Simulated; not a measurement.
# Gaps and decay in AgCl/KF stacks, part 4 of 5

Wanted: band edges and complex bands along the stacking of AgCl/KF. The crystals are AgCl rock salt(001) and KF rock salt(001), on a common net of side 3.833 Å (-3.4 % and +0.0 % against typed lattice constants near PBE's). Layer spacings come from each crystal relaxed along the normal on that net, and the joins take the mean spacing. The stacks are then relaxed. The first steps treat the bulk crystals alone. PBEsol has lattice constants of its own, so the true strain differs.

PBEsol DFT, plane waves, PAW files (the session's first sound run).

So far. Step 8 (Minibands and complex bands along the stacking, atomic …): At the listed wavevectors the last open channel is at -0.66 eV and the next at +1.38 eV on the grid, wider than the gap, since narrow bands can fall between grid energies. At +0.66 eV, the grid energy nearest the filling level (the middle of the gap on the SCF mesh), the slowest state at the listed wavevectors decays with κ = 0.270 Å⁻¹, its amplitude falling by e over 3.7 Å.

## (10) Band edges of the superlattice, atomic layers of each crystal 1×2, k-mesh 6×6×4

Another period, with its own band edges.

Input file input.yaml:

```yaml
crystal:
  lattice:
    - [3.833, 0.0, 0.0]
    - [0.0, 3.833, 0.0]
    - [1.9165, 1.9165, 8.000446365]
  atoms:
    - { symbol: Cl, position: [0.0, 0.0, 0.0] }
    - { symbol: Ag, position: [0.5, 0.5, 0.0] }
    - { symbol: F, position: [0.334847422, 0.334847422, 0.3303067979] }
    - { symbol: K, position: [-0.1763718777, -0.1763718777, 0.3527447861] }
    - { symbol: F, position: [-0.334847422, -0.334847422, 0.6696932021] }
    - { symbol: K, position: [0.1763718777, 0.1763718777, 0.6472552139] }
kpoints:
  mp_grid: { grid: [6, 6, 4] }
  band_path: { path: [VBM, CBM], npoints: 24 }
scf:
  occupations: { method: fixed }
  max_iter: 120
hamiltonian:
  xc: pbesol
output:
  eigenvalues: true
  write_potential: true
  write_density: true
  volumetric_format: npy
```

On the command line:

```sh
$ dft run input.yaml --threads 4 --pin off --max-ram 10240MiB --backend cpu --events-out ev --progress --plain --runs-dir out
```

Numbers of over 12 decimals in the logs are rounded to 6 here.

What it wrote:

```text
Warning: the atoms were moved onto the symmetric positions of the space group found under crystal.symmetry.tolerance 1.0e-5 (fractional; no operation is sought that the atoms, as they stand in a round, miss by more than twice it, and no atom is moved by as much as it), and the run uses the moved positions. Before a round's move an operation carried an atom to 8.90e-6 Å from where it should land, the largest such dist [...]
[...]
Crystal: 6 atoms, lattice volume = 117.542 Å³
Basis set: ecut = 420 eV, 2295 PW (Γ)
Bands: 35, of which v1, the nominal top of the filled ones, is band 29 counted from 1 (28 counted from 0)
Symmetry: 4 space group operations
k-points: 47 of 144
[...]
SCF iter   1: F=—  HF=-13221.592885 eV  |F-HF|=—  |Δ(HF+E_count)|=         —  Δρ=9.60e-3  dr2=8.16e-2  ethr=1.77e-3  ⟨swp⟩=5.0  Hψ=5582  notcnv=0  defer=180
[...]
SCF iter   8: F=-13221.570342 eV  HF=-13221.570342 eV  |F-HF|=7.99e-9  |Δ(HF+E_count)|=   1.48e-7  Δρ=1.75e-6  dr2=4.10e-9  ethr=1.72e-10  ⟨swp⟩=9.6  Hψ=6322  notcnv=0
SCF 1 converged in 8 iterations: F = -13221.570342 eV  dr2 = 4.10e-9
[...]
SCF converged after 8 iterations
Free energy (F): -13221.570342 eV
[...]
Internal energy: -13221.570342 eV  (E = F + TS)
E sigma→0 (E₀):  -13221.570342 eV
Fermi energy:    5.559283 eV
[...]
--- Band table (eV; the first three rows and the last of 47) ---
  k-point 0: bands = [... 25 lower, 3.0973, 3.4433, 3.4433, 3.8107, 7.0354, 10.5041, 11.2996, 11.3633, ... 2 higher]
  k-point 1: bands = [... 25 lower, 3.0075, 3.4482, 3.4482, 3.8512, 7.1550, 10.0436, 11.2779, 12.1139, ... 2 higher]
  k-point 2: bands = [... 25 lower, 3.0075, 3.4528, 3.4528, 3.8640, 7.2718, 9.7727, 11.2578, 12.9668, ... 2 higher]
  k-point 46: bands = [... 25 lower, 3.3421, 3.4444, 3.4675, 3.8507, 8.1906, 11.4517, 11.8059, 12.7654, ... 2 higher]
```

It took 13 s on 4 threads of Arm Neoverse V2, shared host; peak memory 0.48 GiB; 50 s of CPU time.

Numbers from this step:

```
free energy         : -13221.5703 eV
gap on the k-mesh   : 1.476 eV
gap on path         : 1.476 eV, by band count; negative where bands overlap
edge places on path : 0, 0.9940 1/A along the path
```

Electronic bands along the path, in eV, zero at the Fermi level (highest filled level under fixed occupations); v1 is the highest filled band, c1 the lowest empty one:

```
  point     v4     v3     v2     v1    c1    c2    c3    c4
    VBM  -2.12  -1.60  -1.01   0.00  4.90  5.07  5.55  6.52
halfway  -2.12  -1.88  -1.17  -1.01  3.02  4.97  6.26  6.39
    CBM  -2.46  -2.12  -2.12  -1.75  1.48  4.94  5.74  5.80
```

The searched edges give 1.48 eV, as on the mesh.

Between step 7 and this run (6 atoms and atomic layers of each crystal 1×2) the value for the gap on the k-mesh moves from 1.35 eV to 1.48 eV.

## (11) Minibands and complex bands along the stacking, atomic layers of each crystal 1×2, k-mesh 6×6×4

This step: PBEsol DFT, plane waves, PAW files; complex bands by layer matching along the plane's normal.

The whole cell is now the period, so open channels are minibands and Im kz is the decay through the stack.

Edit input.yaml of step 10 so:

```diff
@@ -14,3 +14,2 @@
   mp_grid: { grid: [6, 6, 4] }
-  band_path: { path: [VBM, CBM], npoints: 24 }
 scf:
@@ -22,4 +21,6 @@
   eigenvalues: true
-  write_potential: true
-  write_density: true
-  volumetric_format: npy
+  transmission:
+    leads: [[0, 0]]
+    kpoints: [[0.0, 0.0], [0.0, -0.5]]
+    e_range: [-1.5, 2.98]
+    de: 0.06
```

What it wrote:

```text
[...]
Crystal: 6 atoms, lattice volume = 117.542 Å³
Basis set: ecut = 420 eV, 2295 PW (Γ)
Bands: 35, of which v1, the nominal top of the filled ones, is band 29 counted from 1 (28 counted from 0)
Symmetry: 4 space group operations
k-points: 47 of 144
[...]
SCF iter   1: F=—  HF=-13221.592885 eV  |F-HF|=—  |Δ(HF+E_count)|=         —  Δρ=9.60e-3  dr2=8.16e-2  ethr=1.77e-3  ⟨swp⟩=5.0  Hψ=5582  notcnv=0  defer=180
[...]
SCF iter   8: F=-13221.570342 eV  HF=-13221.570342 eV  |F-HF|=7.99e-9  |Δ(HF+E_count)|=   1.48e-7  Δρ=1.75e-6  dr2=4.10e-9  ethr=1.72e-10  ⟨swp⟩=9.6  Hψ=6322  notcnv=0
SCF 1 converged in 8 iterations: F = -13221.570342 eV  dr2 = 4.10e-9
[...]
transmission: 10 of 20 steps passed
transmission: 20 of 20 steps passed
SCF converged after 8 iterations
Free energy (F): -13221.570342 eV
[...]
Internal energy: -13221.570342 eV  (E = F + TS)
E sigma→0 (E₀):  -13221.570342 eV
Fermi energy:    5.559283 eV
[...]
--- Band table (eV; the first three rows and the last of 47) ---
  k-point 0: bands = [... 25 lower, 3.0973, 3.4433, 3.4433, 3.8107, 7.0354, 10.5041, 11.2996, 11.3633, ... 2 higher]
  k-point 1: bands = [... 25 lower, 3.0075, 3.4482, 3.4482, 3.8512, 7.1550, 10.0436, 11.2779, 12.1139, ... 2 higher]
  k-point 2: bands = [... 25 lower, 3.0075, 3.4528, 3.4528, 3.8640, 7.2718, 9.7727, 11.2578, 12.9668, ... 2 higher]
  k-point 46: bands = [... 25 lower, 3.3421, 3.4444, 3.4675, 3.8507, 8.1906, 11.4517, 11.8059, 12.7654, ... 2 higher]
--- Transmission ---
  basis      : 137 plane waves across, 10 finite elements along
  points     : 2, as listed
[...]
channels       : 0.000000e0 a spin
[...]
slowest decay  : 0.3216 /Å at (0.0000, 0.0000)
```

Wall time 9.5 s (4 threads); peak memory 0.55 GiB.

This step gave:

- decay constant at the filling level, zone centre: 0.3216 Å⁻¹
- decay constant at the filling level, slowest listed point: 0.3216 Å⁻¹

Lower lead, k parallel (0, 0); values up to 1.5 1/Å, a degenerate pair printed once or twice; energies at which all values exceed this have no row. Table of Im kz of the slowest decaying states by energy, zero at the highest filled level on the SCF mesh:

```
energy (eV)  decay 1 (Å⁻¹)  decay 2 (Å⁻¹)  decay 3 (Å⁻¹)  decay 4 (Å⁻¹)
      -1.50          0.315          0.774           1.16           1.26
      -1.32          0.380          0.807           1.12           1.27
      -1.14          0.435          0.833           1.06           1.27
      -0.96          0.495          0.855          0.969           1.27
      -0.78          0.436          0.773          0.873           1.26
      -0.60          0.414          0.790          0.889           1.26
      -0.42          0.402          0.649          0.902          0.950
      -0.24          0.393          0.611          0.913          0.999
      -0.06          0.383          0.589          0.923           1.03
       0.00          0.380          0.584          0.926           1.03
       0.12          0.373          0.574          0.931           1.04
       0.30          0.361          0.563          0.938           1.05
       0.48          0.347          0.553          0.943           1.06
       0.66          0.329          0.543          0.948           1.06
       0.78          0.314          0.537          0.951           1.06
       0.96          0.286          0.528          0.954           1.06
       1.14          0.246          0.519          0.956           1.06
       1.32          0.182          0.509          0.958           1.06
       1.50          0.499          0.959           1.05           1.20
       1.68          0.488          0.959           1.05           1.19
       1.86          0.184          0.476          0.959           1.04
       2.04          0.254          0.464          0.958           1.03
       2.22          0.298          0.451          0.957           1.03
       2.40          0.330          0.437          0.955           1.02
       2.58          0.353          0.423          0.952           1.01
       2.76          0.367          0.412          0.949           1.00
       2.94          0.363          0.414          0.946          0.991
```

Lower lead, k parallel (0, -0.5); values up to 1.5 1/Å, a degenerate pair printed once or twice; energies at which all values exceed this have no row. Table of Im kz of the slowest decaying states by energy, zero at the highest filled level on the SCF mesh:

```
energy (eV)  decay 1 (Å⁻¹)  decay 2 (Å⁻¹)  decay 3 (Å⁻¹)  decay 4 (Å⁻¹)
    -1.5000          0.196          0.762          0.850              -
    -1.2600          0.234          0.789          0.901              -
    -1.0200          0.810          0.968              -              -
    -0.7800          0.288          0.826           1.02              -
    -0.4800          0.359          0.842          0.909              -
    -0.2400          0.394          0.846          0.851              -
     0.0000          0.294          0.420          0.859              -
     0.2400          0.441          0.826          0.865              -
     0.4800          0.457          0.862          0.869              -
     0.7200          0.471          0.872          0.881              -
     1.0200          0.484          0.874          0.894              -
     1.2600          0.493          0.875          0.901              -
     1.5000          0.500          0.875          0.905              -
     1.7400          0.505          0.876          0.906              -
     1.9800          0.508          0.876          0.907              -
     2.2200          0.510          0.876          0.905           1.46
     2.5200          0.511          0.880          0.902           1.40
     2.7600          0.510          0.886          0.899           1.35
```

At the listed wavevectors the last open channel is at -1.02 eV and the next at +1.50 eV on the grid, wider than the gap, since narrow bands can fall between grid energies. At +0.72 eV, the grid energy nearest the filling level (the middle of the gap on the SCF mesh), the slowest state at the listed wavevectors decays with κ = 0.322 Å⁻¹, its amplitude falling by e over 3.1 Å.

## (12) Relaxing the interfaces, stack AgCl 1 / KF 4, atomic layers of each crystal 1×4

This step: PBEsol DFT, plane waves, PAW files.

System of this step: AgCl (1) / KF (4). The cell holds 10 atoms: 1 Cl, 1 Ag, 4 F and 4 K. Cell: a = 3.833 Å, b = 3.833 Å, c = 13.535 Å, α = 81.9°, β = 81.9°, γ = 90.0°. Regions: 0: AgCl, 2 atoms (1 Cl and 1 Ag); 1: KF, 8 atoms (4 F and 4 K). The structure's axis is c.

The stack is relaxed at a fixed cell, since the spacings at the joins were only estimated. The total length stays as laid.

Input file input.yaml:

```yaml
crystal:
  lattice:
    - [3.833, 0.0, 0.0]
    - [0.0, 3.833, 0.0]
    - [1.9165, 1.9165, 13.260959516]
  atoms:
    - { symbol: Cl, position: [0.0, 0.0, 0.0] }
    - { symbol: Ag, position: [0.5, 0.5, 0.0] }
    - { symbol: F, position: [0.3987594038, 0.3987594038, 0.2024811924] }
    - { symbol: K, position: [-0.1012405962, -0.1012405962, 0.2024811924] }
    - { symbol: F, position: [-0.2004135321, -0.2004135321, 0.4008270641] }
    - { symbol: K, position: [0.2995864679, 0.2995864679, 0.4008270641] }
    - { symbol: F, position: [0.2004135321, 0.2004135321, 0.5991729359] }
    - { symbol: K, position: [-0.2995864679, -0.2995864679, 0.5991729359] }
    - { symbol: F, position: [-0.3987594038, -0.3987594038, 0.7975188076] }
    - { symbol: K, position: [0.1012405962, 0.1012405962, 0.7975188076] }
kpoints:
  mp_grid: { grid: [6, 6, 2] }
scf:
  occupations: { method: fixed }
  max_iter: 120
hamiltonian:
  xc: pbesol
output:
  eigenvalues: false
  forces: true
relax:
  f_tol: 0.02
  max_steps: 40
```

What it wrote:

```text
[...]
Crystal: 10 atoms, lattice volume = 194.829 Å³
Basis set: ecut = 420 eV, 3833 PW (Γ), exchange–correlation on 54×54×192 points (8 copies of the dense FFT grid, shifted against one another)
Bands: 55, of which v1, the nominal top of the filled ones, is band 45 counted from 1 (44 counted from 0)
Symmetry: 4 space group operations
k-points: 26 of 72
[...]
- { symbol: F, position: [0.396978, 0.396978, 0.206047] }
    - { symbol: K, position: [-0.107607, -0.107607, 0.215217] }
    - { symbol: F, position: [-0.202953, -0.202953, 0.405907] }
    - { symbol: K, position: [0.299089, 0.299089, 0.401823] }
    - { symbol: F, position: [0.202953, 0.202953, 0.594093] }
    - { symbol: K, position: [-0.299089, -0.299089, 0.598177] }
    - { symbol: F, position: [-0.396978, -0.396978, 0.793953] }
    - { symbol: K, position: [0.107607, 0.107607, 0.784783] }
[...]
[key lines of the parts left out:]
SCF converged after 6 iterations
Free energy (F): -17859.777817 eV
Fermi energy:    4.755988 eV
```

The job ended after 15 s (4 threads; peak memory 0.67 GiB).

Step by step:

```
step  energy less that of the first step (eV)  largest force component (eV/Å)
   1                                   0.0000                          1.0068
   2                                  -0.1080                          0.4081
   3                                  -0.1480                          0.0862
   4                                  -0.1530                          0.0317
   5                                  -0.1538                          0.0063
```

The atoms that moved most (Å):

```
atom     dx     dy      dz  length
  K4  0.000  0.000   0.169   0.169
 K10  0.000  0.000  -0.169   0.169
  F5  0.000  0.000   0.067   0.067
  F7  0.000  0.000  -0.067   0.067
  F9  0.000  0.000  -0.047   0.047
  F3  0.000  0.000   0.047   0.047
  K8  0.000  0.000  -0.013   0.013
  K6  0.000  0.000   0.013   0.013
```

The largest force component on a free atom ends at 0.0063 eV/Å.

## (13) Band edges of the superlattice, atomic layers of each crystal 1×4, k-mesh 6×6×2

Another period, with its own band edges.

Input file input.yaml:

```yaml
crystal:
  lattice:
    - [3.833, 0.0, 0.0]
    - [0.0, 3.833, 0.0]
    - [1.9165, 1.9165, 13.260959516]
  atoms:
    - { symbol: Cl, position: [0.0, 0.0, 0.0] }
    - { symbol: Ag, position: [0.5, 0.5, 0.0] }
    - { symbol: F, position: [0.3969775824, 0.3969775824, 0.2060470702] }
    - { symbol: K, position: [-0.107607245, -0.107607245, 0.2152166103] }
    - { symbol: F, position: [-0.202953118, -0.202953118, 0.4059065431] }
    - { symbol: K, position: [0.2990889107, 0.2990889107, 0.4018227063] }
    - { symbol: F, position: [0.202953118, 0.202953118, 0.5940934569] }
    - { symbol: K, position: [-0.2990889107, -0.2990889107, 0.5981772937] }
    - { symbol: F, position: [-0.3969775824, -0.3969775824, 0.7939529298] }
    - { symbol: K, position: [0.107607245, 0.107607245, 0.7847833897] }
kpoints:
  mp_grid: { grid: [6, 6, 2] }
  band_path: { path: [VBM, CBM], npoints: 24 }
scf:
  occupations: { method: fixed }
  max_iter: 120
hamiltonian:
  xc: pbesol
output:
  eigenvalues: true
  write_potential: true
  write_density: true
  volumetric_format: npy
```

What it wrote:

```text
[...]
Crystal: 10 atoms, lattice volume = 194.829 Å³
Basis set: ecut = 420 eV, 3833 PW (Γ)
Bands: 55, of which v1, the nominal top of the filled ones, is band 45 counted from 1 (44 counted from 0)
Symmetry: 4 space group operations
k-points: 26 of 72
[...]
--- Band table (eV; the first three rows and the last of 26) ---
  k-point 0: bands = [... 41 lower, 2.4583, 2.6870, 2.6870, 2.9992, 6.2697, 8.8296, 9.4524, 10.3857, ... 6 higher]
  k-point 1: bands = [... 41 lower, 2.4575, 2.6876, 2.6876, 3.0140, 6.2947, 8.6504, 9.9534, 10.3780, ... 6 higher]
  k-point 2: bands = [... 41 lower, 2.6641, 2.7730, 3.1681, 3.3464, 6.9731, 9.2816, 9.7869, 10.7319, ... 6 higher]
  k-point 25: bands = [... 41 lower, 2.5860, 2.6222, 2.6474, 3.0212, 7.2940, 10.6096, 10.7135, 11.1677, ... 6 higher]
[key lines of the parts left out:]
SCF converged after 8 iterations
Free energy (F): -17859.778263 eV
Fermi energy:    4.755812 eV
```

It took 50 s on 4 threads; peak memory 0.68 GiB.

The searched edges give 1.51 eV, as on the mesh.

For the gap on the k-mesh, step 7 gave 1.35 eV; this run, with 10 atoms and atomic layers of each crystal 1×4, gives 1.51 eV.

## (14) Minibands and complex bands along the stacking, atomic layers of each crystal 1×4

This step: PBEsol DFT, plane waves, PAW files; complex bands by layer matching along the plane's normal.

The whole cell is now the period, so open channels are minibands and Im kz is the decay through the stack.

Edit input.yaml of step 13 so:

```diff
@@ -18,3 +18,2 @@
   mp_grid: { grid: [6, 6, 2] }
-  band_path: { path: [VBM, CBM], npoints: 24 }
 scf:
@@ -26,4 +25,6 @@
   eigenvalues: true
-  write_potential: true
-  write_density: true
-  volumetric_format: npy
+  transmission:
+    leads: [[0, 0]]
+    kpoints: [[0.0, 0.0], [0.0, -0.5]]
+    e_range: [-1.5, 3.01]
+    de: 0.06
```

What it wrote:

```text
[...]
Crystal: 10 atoms, lattice volume = 194.829 Å³
Basis set: ecut = 420 eV, 3833 PW (Γ)
Bands: 55, of which v1, the nominal top of the filled ones, is band 45 counted from 1 (44 counted from 0)
Symmetry: 4 space group operations
k-points: 26 of 72
[...]
--- Transmission ---
  basis      : 137 plane waves across, 17 finite elements along
  points     : 2, as listed
[...]
channels       : 0.000000e0 a spin
    conductance    : none, crystal 0 has no channel at the energies, or these end too early or step too widely for 300 K: set another output.transmission.e_range or a lower de, or, where they end at an eighth of basis.ecutwfc, a higher one
    slowest decay  : 0.3678 /Å at (0.0000, 0.0000)
[key lines of the parts left out:]
SCF converged after 8 iterations
Free energy (F): -17859.778263 eV
Fermi energy:    4.755812 eV
```

Run time: 16 s. Hardware: 4 threads; peak memory 0.7 GiB; 53 s of CPU time.

Lower lead, k parallel (0, 0); values up to 1.359 1/Å, a degenerate pair printed once or twice; energies at which all values exceed this have no row. Im kz of the slowest decaying states against energy, zero at the highest filled level on the SCF mesh:

```
energy (eV)  decay 1 (Å⁻¹)  decay 2 (Å⁻¹)  decay 3 (Å⁻¹)  decay 4 (Å⁻¹)
      -1.50          0.363          0.814          0.854           1.28
      -1.32          0.411          0.865           1.25           1.34
      -1.14          0.452          0.890          0.890           1.20
      -0.96          0.430          0.564          0.911           1.14
      -0.78          0.421          0.835          0.893          0.928
      -0.60          0.418          0.646          0.942           1.10
      -0.42          0.417          0.613          0.954           1.13
      -0.24          0.415          0.600          0.965           1.15
      -0.06          0.412          0.593          0.973           1.16
       0.00          0.410          0.592          0.976           1.16
       0.12          0.407          0.589          0.981           1.16
       0.30          0.400          0.586          0.987           1.16
       0.48          0.391          0.584          0.992           1.15
       0.66          0.378          0.582          0.996           1.15
       0.84          0.362          0.580          0.999           1.14
       1.02          0.338          0.578           1.00           1.13
       1.20          0.304          0.575           1.00           1.12
       1.38          0.241          0.573           1.00           1.11
       1.56          0.124          0.571          0.983           1.03
       1.74          0.260          0.568          0.962           1.05
       1.92          0.298          0.566          0.947           1.06
       2.10          0.317          0.564          0.934           1.07
       2.28          0.326          0.562          0.922           1.06
       2.46          0.328          0.561          0.911          0.911
       2.64          0.324          0.559          0.900           1.03
       2.82          0.315          0.558          0.889           1.02
       3.00          0.300          0.557          0.878           1.01
```

At +0.78 eV, the grid energy nearest the filling level (the middle of the gap on the SCF mesh), the slowest state at the listed wavevectors decays with κ = 0.368 Å⁻¹, its amplitude falling by e over 2.7 Å.

(Part 4 of 5 ends here.)

[Logs are printed without paths, hosts, clocks, repeated set-up lines and the standing remarks that a program may print on its own settings, such as how far it seeks lower states.]

[Hosts, paths, dates, database ids (printed as entryN), source tags and the programs' standing remarks are cut or masked in the printed files.]
